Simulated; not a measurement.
A self-consistent single point of a (001) slab of CdS (cut from a parent of space group no. 186; 8 atoms in the cell) with the program.

Method of the run: PBE, PAW files (plane waves).

```
CdS
1.0
    4.23225     0.00000     0.00000
   -2.11612     3.66524     0.00000
    0.00000     0.00000    24.70930
Cd S
4 4
Direct
  0.00000   0.00000   0.61999
  0.00000   0.00000   0.34582
  0.66667   0.33333   0.48300
  0.33333   0.66667   0.75718
  0.00000   0.00000   0.51699
  0.00000   0.00000   0.24282
  0.66667   0.33333   0.38053
  0.33333   0.66667   0.65470
```

Reference input (self-consistent single point, DFT, PBE, plane waves, PAW files): basis.ecutwfc = 420 eV; kpoints.mp_grid.grid = 7 7 1; hamiltonian.xc = pbe; hamiltonian.pseudopotentials = {kind: paw} (the program's default PAW files); scf.occupations.method = cold; scf.occupations.width = 0.2 eV; efield.axis = 3; efield.dipole_correction = true. This run's input differs from it in these lines:

Input for the program:
```diff
@@ -15,3 +15,3 @@
 basis:
-  ecutwfc: 420.0 eV
+  ecutwfc: 840.0 eV
 kpoints:
```

Output (repeated stretches shortened):

```
SCF iter   1: F=—  HF=-36631.473147 eV  |F-HF|=—  |Δ(HF+E_count)|=         —  Δρ=3.68e-2  dr2=7.30e1  ethr=3.10e-3  p=0.000 e·Å  D=7.63e-6 V/Å  ΔV_dip=-0.00 eV  dr2_dipole=8.36e1  V_vac-E_F(+/−)=6.12/6.12 eV  ⟨swp⟩=12.6  Hψ=2465  notcnv=0
all-band conjugate gradients solve this SCF's bands
efield: sawtooth ramp at fractional position 0.9500 (placed from the atoms, in the widest stretch of the axis that holds none …
   [... lines left out ...]
WARN: efield: at this solve's end the planar-averaged density reaches 9.74e-5 e/Å³ inside the ramp window [0.9095, 0.0905] (bound 1e-5 e/Å³) …
SCF 1 converged in 18 iterations: F = -36627.173111 eV  dr2 = 5.82e-8
Stability not checked (fill_not_monotonic)
Free energy (F): -36627.173111 eV
Internal energy: -36627.187513 eV  (E = F + TS)
E sigma→0 (E₀):  -36627.177912 eV
Entropy (-TS):   0.014401 eV (1.800 meV/atom)
Fermi energy:    0.869778 eV
Dipole field:    D = 0.102404 V/Å  (p = 0.216914 e·Å, saw-weighted, corrected)
Work function:   Φ+ = 4.7501 eV   Φ− = 7.2814 eV
Levels:          The Fermi level and band energies are counted from a zero that moves with the ramp; work functions are not
   [... lines left out ...]
  atom   2  Cd     0.00000000     0.00000000    -0.57580543
  atom   3  Cd     0.00000000    -0.00000000    -0.13491127
  atom   4  Cd     0.00000000     0.00000000     0.38703231
  atom   5  S     -0.00000000     0.00000000     0.24396466
  atom   6  S     -0.00000000     0.00000000     0.38667550
  atom   7  S     -0.00000000     0.00000000     0.18339550
  atom   8  S      0.00000000     0.00000000    -0.30729310
```

The run converged in 18 iterations. Against the reference run the free energy drops by 1.0 meV/atom and the largest force stays at 0.576 eV/Å.

The starting cell was generated: these elements placed on a structure prototype, without a prior relaxation; it need not be a known phase or ordering of this composition. The slab is cut from that crystal, and its faces are unrelaxed. Its lattice was rescaled in the plane by a random factor within 2.5 % of one. Spin polarisation is off, though cut faces can carry moments; the slab shows no gap.

Cost on one core of a shared machine: roughly 2 min.
